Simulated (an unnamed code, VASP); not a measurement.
**Cross-check of HfTeSe between VASP and the unnamed code**

One calculation is typed for both programs; each brings its own data sets. How far apart do they land? Of the first pair: The structure shown is the start of the unnamed-code relaxation below; VASP solves that cell, so the two are compared at the walk's first step.

Method: plane waves, with VASP 6.6.1 beside it; PBE, in the unnamed code.

## (1) The structure

The cell holds 3 atoms: 1 Hf, 1 Te and 1 Se. Its edges and angles: a = 3.939 Å, b = 3.939 Å, c = 30.282 Å, α = 90.0°, β = 90.0°, γ = 120.0°. Vacuum lies along c. The height across the vacuum is the one that the program set for its solve, not the one typed.

## (2) the unnamed code: relaxation, PBE

The unnamed code runs on its default PAW (the set named soft_2) files.

The two programs are compared at the cell with which this relaxation starts, whose forces are those of its first step.

File input.yaml:

```yaml
crystal:
  lattice:
    - [3.93860642, 0.0, 0.0]
    - [-1.96930322, 3.41093322, 0.0]
    - [0.0, 0.0, 19.13981469]
  atoms:
    - { symbol: Hf, position: [0.33333333, 0.66666667, 0.48404079] }
    - { symbol: Te, position: [0.0, 0.0, 0.58467219] }
    - { symbol: Se, position: [0.66666667, 0.33333333, 0.41532781] }
  periodic: [true, true, false]
kpoints:
  mp_grid: { grid: [8, 8, 1] }
scf:
  occupations: { method: fermi_dirac, width: 0.05 }
hamiltonian:
  xc: pbe
  pseudopotentials: { kind: paw }
output:
  forces: true
  stress: true
relax:
  f_tol: 0.02
  max_steps: 50
  cell: {}
```

Command:

```bash
$ dft run input.yaml --threads 4 --pin off --max-ram 8192MiB --backend cpu --events-out ev --progress --plain --runs-dir out
```

Numbers of over 12 decimals in the logs are rounded to 6 here.

The program printed:

```text
Warning: crystal.periodic: the lattice vector that does not repeat stood 0.000° off the slab's normal, 19.140 Å along it as the deck builds it. The run solves the slab on a vector along the normal, 30.282 Å long, with every atom where it was (on the deck's vector they left 15.90 Å outside them, and the widest stretch free of ions among them is 1.93 Å). A fractional position that the run reports is one of the run's ce [...]
crystal.periodic: the lattice vector that does not repeat stood 0.000° off the slab's normal, 19.140 Å along it as the deck builds it. The run solves the slab on a vector along the normal, 30.282 Å long, with every atom where it was (on the deck's vector they left 15.90 Å outside them, and the widest stretch free of ions among them is 1.93 Å). A fractional position that the run reports is one of the run's cell, which [...]
Engine: dft, x86_64-unknown-linux-gnu
Pseudopotentials: kind: paw
Pseudopotential: Hf, paw, valence charge 26, recommended cutoff 420 eV (normal), Hf.paw
Pseudopotential: Te, paw, valence charge 16, recommended cutoff 420 eV (normal), Te.paw
Pseudopotential: Se, paw, valence charge 16, recommended cutoff 420 eV (normal), Se.paw
Functional definition: PBE
  parameter kappa = 0.804
  parameter beta = 0.066725
  exchange = pbe_x(kappa = kappa, mu = beta*pi^2/3)
  correlation = pbe_c(beta = beta)
Crystal: 3 atoms, lattice volume = 406.824 Å³
Basis set: ecut = 420 eV, 8057 PW (Γ), exchange–correlation on 54×54×432 points (8 copies of the dense FFT grid, shifted against one another)
Bands: 35, of which v1, the nominal top of the filled ones, is band 29 counted from 1 (28 counted from 0)
Symmetry: 6 space group operations
Space group: P3m1 (ITA 156), of the structure as read, at distance tolerance 7.4e-5 Å
k-points: 10 of 64 (time reversal used)
Non-local potential: Hf, projectors of the file, l = 0: 3, l = 1: 2, l = 2: 2, l = 3: 3
Non-local potential: Te, projectors of the file, l = 0: 2, l = 1: 2, l = 2: 2, l = 3: 2
Non-local potential: Se, projectors of the file, l = 0: 2, l = 1: 2, l = 2: 3, l = 3: 1
PAW form: soft (Blöchl's): semilocal exchange-correlation on the pseudo side does not see the compensation charge
PAW one-centre angular grid: Hf, 590 points (default); XC on 64 Gauss nodes
PAW one-centre angular grid: Te, 590 points (default); XC on 64 Gauss nodes
PAW one-centre angular grid: Se, 590 points (default); XC on 64 Gauss nodes
Initial density: superposition of atomic densities (neutral atoms: chi_scale 0, normalization atom), corrected by the library's trained network
Initial wavefunctions: pseudopotential atomic-orbital guess
Functional: x = pbe(κ = 0.804, μ = 0.219515), c = pbe(β = 0.066725)
SCF iter   1: F=—  HF=-28173.525377 eV  |F-HF|=—  |Δ(HF+E_count)|=         —  Δρ=1.28e-3  dr2=8.02e-2  ethr=1.77e-3  ⟨swp⟩=13.0  Hψ=2028  notcnv=0  defer=2
[...]
Basis set: ecut = 420 eV, 7769 PW (Γ), exchange–correlation on 54×54×432 points (8 copies of the dense FFT grid, shifted against one another)
iter 1 solved again at ethr=2.41e-6 eV; its pass at ethr=3.10e-3 eV (dr2=1.40e-3 eV) is discarded
SCF iter   1: F=—  HF=-28173.622672 eV  |F-HF|=—  |Δ(HF+E_count)|=         —  Δρ=3.51e-4  dr2=1.49e-3  ethr=2.41e-6  ⟨swp⟩=3.3  Hψ=2126  notcnv=0
preconditioner: auto → LDOS  [insulator: Δε(μ)=0.476 eV  Ē_g=11.791 eV  σ=0.050 eV  W_gap=0.63  n_scr=60 (ndim 8)  ℏωp=10.2 eV  f_vac=0.768  D(μ)=0.94/eV (n_scr^D=6)  ε∞_Penn≈1.8  β→1.0]
SCF iter   2: F=—  HF=-28173.622786 eV  |F-HF|=—  |Δ(HF+E_count)|=   1.14e-4  Δρ=2.68e-4  dr2=2.64e-3  ethr=2.41e-6  ⟨swp⟩=2.9  Hψ=619  notcnv=0
SCF iter   3: F=—  HF=-28173.622502 eV  |F-HF|=—  |Δ(HF+E_count)|=   2.84e-4  Δρ=6.51e-5  dr2=9.20e-5  ethr=2.41e-6  ⟨swp⟩=2.9  Hψ=482  notcnv=0
SCF iter   4: F=—  HF=-28173.622551 eV  |F-HF|=—  |Δ(HF+E_count)|=   4.85e-5  Δρ=1.49e-5  dr2=9.95e-7  ethr=1.59e-7  ⟨swp⟩=3.0  Hψ=553  notcnv=0
SCF iter   5: F=-28173.622552 eV  HF=-28173.622552 eV  |F-HF|=1.53e-7  |Δ(HF+E_count)|=   8.91e-7  Δρ=5.46e-6  dr2=1.10e-7  ethr=4.34e-10  ⟨swp⟩=7.4  Hψ=1740  notcnv=0
SCF 4 converged in 5 iterations: F = -28173.622552 eV  dr2 = 1.10e-7
relax step   4: F+E_penalty+E_count = -28173.62255167 eV  Δ(F+E_penalty+E_count) = -2.542e-3 eV  max|allowed force component| = 3.785e-2 eV/Å  Δτ_max = 0.0136 Å  P = -0.228 N/m  Ω = 394.226 Å³  energy of the carried Pulay correction = +4.454e-4 eV  fix = [c, alpha, beta]  reactions: c -0.000 N/m  (5 SCF iters, dr2 threshold 2.52e-7 eV, accepted)
[...]
relax step   5: F+E_penalty+E_count = -28173.62312049 eV  Δ(F+E_penalty+E_count) = -5.688e-4 eV  max|allowed force component| = 1.449e-2 eV/Å  Δτ_max = 0.0031 Å  P = +0.061 N/m  Ω = 391.537 Å³  energy of the carried Pulay correction = +5.423e-4 eV  fix = [c, alpha, beta]  reactions: c +0.000 N/m  (5 SCF iters, dr2 threshold 8.95e-8 eV, accepted)
[...]
relax step   6: F+E_penalty+E_count = -28173.62313758 eV  Δ(F+E_penalty+E_count) = -1.710e-5 eV  max|allowed force component| = 4.751e-4 eV/Å  Δτ_max = 0.0006 Å  P = +0.004 N/m  Ω = 391.908 Å³  energy of the carried Pulay correction = +5.288e-4 eV  fix = [c, alpha, beta]  reactions: c +0.000 N/m  (5 SCF iters, dr2 threshold 5.24e-9 eV, accepted)
[...]
relax step   7: F+E_penalty+E_count = -28173.62264486 eV  Δ(F+E_penalty+E_count) = +4.927e-4 eV  max|allowed force component| = 4.874e-4 eV/Å  Δτ_max = 0.0000 Å  P = +0.002 N/m  Ω = 391.908 Å³  fix = [c, alpha, beta]  reactions: c +0.000 N/m  stress off target by 2.33e-3 N/m on what of the cell is left free  SCF on the basis re-selected at this cell (its energy is not comparable with the rows above)  (7 SCF iters)
basis re-selected at this cell: Δ(F+E_penalty+E_count) = +4.927e-4 eV, ΔP = -0.001 N/m vs the last step (what re-selecting the basis moved, of the pressure what is left beyond the Pulay correction that the steps carried, after the strain that the cell walked since its last selection, with what the two solves' SCF thresholds leave and, on support functions, any second-order correction that the steps lacked; it is no m [...]
SCF converged after 7 iterations
Free energy (F): -28173.622645 eV
Harris-Foulkes:  -28173.622645 eV  (|F-HF|=3.53e-10)
Internal energy: -28173.615246 eV  (E = F + TS)
E sigma→0 (E₀):  -28173.618945 eV
Entropy (-TS):   -0.007399 eV (-2.466 meV/atom)
Fermi energy:    -4.748837 eV
--- Per-component energies (eV) ---
  E_band       = -1697.204608
  E_kinetic    = 718.997955
  E_local      = -151527.493731  (includes V_loc(G=0)·N_el)
  E_nonlocal   = -2150.626598
  E_hartree    = 75231.947134
  E_xc         = -527.623263
  E_vxc        = -467.270879  (∫ρ·V_xc dr)
  E_paw        = -13499.817074  (= ΣΔE_a)
  E_vpaw       = 1265.294842  (= ΣTr[D̂ρ^β])
  E_aug_tail   = -0.000780  (compensation charges beyond the density's cutoff)
  E_ewald      = 63581.001110
  E_smearing   = -0.007399  (= −TS)
  E_closure    = -0.000000  (closes the sum)
  Σ components = -28173.622645   (vs F -28173.622645, Δ=0.00e0)
--- Forces (eV/Å), atoms counted from 1 ---
  atom   1  Hf     0.00000000    -0.00000000     0.00048737
  atom   2  Te    -0.00000000     0.00000000    -0.00014359
  atom   3  Se     0.00000000    -0.00000000    -0.00034392
  max |Σ_I F_I| component: 1.39e-7 eV/Å
--- 2D stress c σ (N/m, compression-positive) ---
        0.002335      -0.000000      -0.000000
       -0.000000       0.002335       0.000000
       -0.000000       0.000000       0.000000
  P = ½ c Tr σ = 0.0023 N/m
--- Relaxed structure (6 steps of the walk, 6 accepted, 1 SCFs on fresh bases) ---
  F+E_penalty+E_count = -28173.62264486 eV   max|allowed force component| = 4.874e-4 eV/Å   (the final SCF, on the basis selected at the relaxed cell)
  cell:  # Å, volume = 391.9084 Å³
    - [3.865730, 5.666675191371319e-9, 0]
    - [-1.932865, 3.347820, 0]
    - [0, 0, 30.282440]
  atoms:
    - { symbol: Hf, position: [0.333333, 0.666667, 0.308436] }
    - { symbol: Te, position: [0, 1.6700152919953127e-19, 0.370046] }
    - { symbol: Se, position: [0.666667, 0.333333, 0.259496] }
```

The job ended after 16 s (4 threads of Intel Xeon Platinum 8488C (Sapphire Rapids), shared host; peak memory 0.84 GiB).

The column dr2 measures how far the density is from self-consistency, as an energy; F and HF (Harris–Foulkes) agree once it is small.

## (3) VASP: single point, PBE, start cell, pair 1

The same cell, functional, mesh and smearing now go to VASP, with its own data sets.

Lines of VASP's logs that name or quote its potential files are left out.

File INCAR:

```
SYSTEM = HfTeSe
PREC = Accurate
ENCUT = 400
EDIFF = 1E-06
NELM = 120
ISMEAR = -1
SIGMA = 0.05
LREAL = .FALSE.
ALGO = Normal
GGA = PE
NBANDS = 17
LASPH = .TRUE.
LORBIT = 11
LWAVE = .FALSE.
LCHARG = .FALSE.
ISIF = 2
LDIPOL = .TRUE.
IDIPOL = 3
DIPOL = 0.5 0.5 0.313
LVHAR = .TRUE.
GGA_COMPAT = .FALSE.
NELMDL = -8
```

File POSCAR:

```
HfTeSe
1.0
    3.9386060000      0.0000000000      0.0000000000
   -1.9693030000      3.4109330000      0.0000000000
    0.0000000000      0.0000000000     30.2824400000
Hf Te Se
1 1 1
Direct
    0.3333332845      0.6666665689      0.3059347596
    0.0000000000      0.0000000000      0.3695381548
    0.6666667155      0.3333334311      0.2625051680
```

File KPOINTS:

```
Automatic mesh
0
Gamma
8 8 1
0 0 0
```

PAW data sets: Hf_pv, Te and Se (PBE family, release 64).

Command:

```bash
$ mpirun -np 1 vasp_std
```

The program printed:

```text
[banner, memory and clock lines left out]
running    1 mpi-ranks, on    1 nodes
 distrk:  each k-point on    1 cores,    1 groups
 distr:  one band on    1 cores,    1 groups

 POSCAR found type information on POSCAR HfTeSe
 POSCAR found :  3 types and       3 ions
 LDA part: xc-table for (Slater+PW92), standard interpolation
 POSCAR, INCAR and KPOINTS ok, starting setup
 FFT: planning ... GRIDC
 FFT: planning ... GRID_SOFT
 FFT: planning ... GRID
 WAVECAR not read
 entering main loop
       N       E                     dE             d eps       ncg     rms          rms(c)
DAV:   1     0.937130445563E+02    0.93713E+02   -0.78351E+03   420   0.724E+02
DAV:   2    -0.965360339229E+01   -0.10337E+03   -0.98847E+02   449   0.145E+02
DAV:   3    -0.208208453181E+02   -0.11167E+02   -0.11134E+02   511   0.477E+01
DAV:   4    -0.210271051542E+02   -0.20626E+00   -0.20595E+00   527   0.786E+00
DAV:   5    -0.210296981537E+02   -0.25930E-02   -0.25924E-02   519   0.742E-01
DAV:   6    -0.210297439363E+02   -0.45783E-04   -0.45782E-04   535   0.889E-02
DAV:   7    -0.210297446260E+02   -0.68968E-06   -0.68961E-06   512   0.947E-03
DAV:   8    -0.210297446349E+02   -0.89697E-08   -0.87089E-08   392   0.118E-03    0.414E+01
DAV:   9    -0.198139632559E+02    0.12158E+01   -0.48054E+00   376   0.872E+00    0.302E+01
DAV:  10    -0.199011319020E+02   -0.87169E-01   -0.30926E+00   433   0.774E+00    0.930E+00
DAV:  11    -0.197155274996E+02    0.18560E+00   -0.10840E+00   447   0.464E+00    0.131E+00
DAV:  12    -0.197115134561E+02    0.40140E-02   -0.10031E-01   416   0.152E+00    0.694E-01
DAV:  13    -0.197109281018E+02    0.58535E-03   -0.49644E-03   503   0.393E-01    0.237E-01
DAV:  14    -0.197107166360E+02    0.21147E-03   -0.11671E-03   471   0.137E-01    0.143E-01
[...]
DAV:  20    -0.197109524643E+02   -0.35666E-04   -0.18479E-06   399   0.495E-03    0.847E-03
DAV:  21    -0.197110145806E+02   -0.62116E-04   -0.41560E-06   385   0.551E-03    0.810E-03
DAV:  22    -0.197110337462E+02   -0.19166E-04   -0.24925E-07   390   0.175E-03    0.268E-03
DAV:  23    -0.197110507437E+02   -0.16998E-04   -0.30892E-07   348   0.156E-03    0.134E-03
DAV:  24    -0.197110595993E+02   -0.88556E-05   -0.20023E-07   366   0.134E-03    0.110E-03
DAV:  25    -0.197110635926E+02   -0.39933E-05   -0.10178E-07   364   0.901E-04    0.137E-03
DAV:  26    -0.197110654176E+02   -0.18251E-05   -0.17894E-08   332   0.411E-04    0.405E-04
DAV:  27    -0.197110659344E+02   -0.51679E-06   -0.38368E-09   301   0.269E-04
   1 F= -.19711066E+02 E0= -.19707244E+02  d E =-.764460E-02
```

(Part 1 of 2 ends here.)

[Lines on the potential files, build, host, timing and source positions are cut from VASP's logs without a mark.]

[Logs are printed without paths, hosts, clocks, repeated set-up lines and the standing remarks that a program may print on its own settings, such as how far it seeks lower states.]

[Hosts, paths, dates, database ids (printed as entryN), source tags and the programs' standing remarks are cut or masked in the printed files.]

[VASP runs that did not converge can be left out without a line of their own.]
